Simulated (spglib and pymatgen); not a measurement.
```
CELL_PARAMETERS angstrom
     -2.91130     2.91130     4.24560
      2.91130    -2.91130     4.24560
      2.91130     2.91130    -4.24560
ATOMIC_POSITIONS crystal
  K  0.25000 0.75000 0.50000
  K  0.75000 0.25000 0.50000
  Cr 0.50000 0.50000 0.00000
  Cr 0.00000 0.00000 0.00000
  F  0.23165 0.23165 0.00000
  F  0.76835 0.76835 0.00000
  F  0.26576 0.75037 0.01613
  F  0.73424 0.24963 0.98387
  F  0.75037 0.73424 0.48461
  F  0.24963 0.26576 0.51539
```

Give the reciprocal lattice vectors (with 2π) and the volume of the Brillouin zone.

rows in 1/Å:
```
0.0000  1.0791  0.7400
1.0791  0.0000  0.7400
1.0791  1.0791  0.0000
```

Zone volume 1.723 Å⁻³.

Reduce the Γ-centred 11×11×11 Monkhorst–Pack mesh by symmetry and time reversal: how many points are left?

186 of 1331.

Which high-symmetry points and path would a band plot use?

Several could match; the one computed here: the path of Hinuma et al. (seekpath, lattice type tI2): Γ–X, X–P, P–N, N–Γ, Γ–M, M–S, S_0–Γ, X–R, G–M.

| point | k1 | k2 | k3 |
|---|---|---|---|
| Γ | 0.0000 | 0.0000 | 0.0000 |
| X | 0.0000 | 0.0000 | 0.5000 |
| P | 0.2500 | 0.2500 | 0.2500 |
| N | 0.0000 | 0.5000 | 0.0000 |
| M | 0.5000 | 0.5000 | -0.5000 |
| S | 0.3676 | 0.6324 | -0.3676 |
| S_0 | -0.3676 | 0.3676 | 0.3676 |
| R | -0.2351 | 0.2351 | 0.5000 |
| G | 0.5000 | 0.5000 | -0.2351 |

Coordinates from mp-560547 of the Materials Project (computed, not measured). (spglib and pymatgen; tolerance 0.01 Å.)
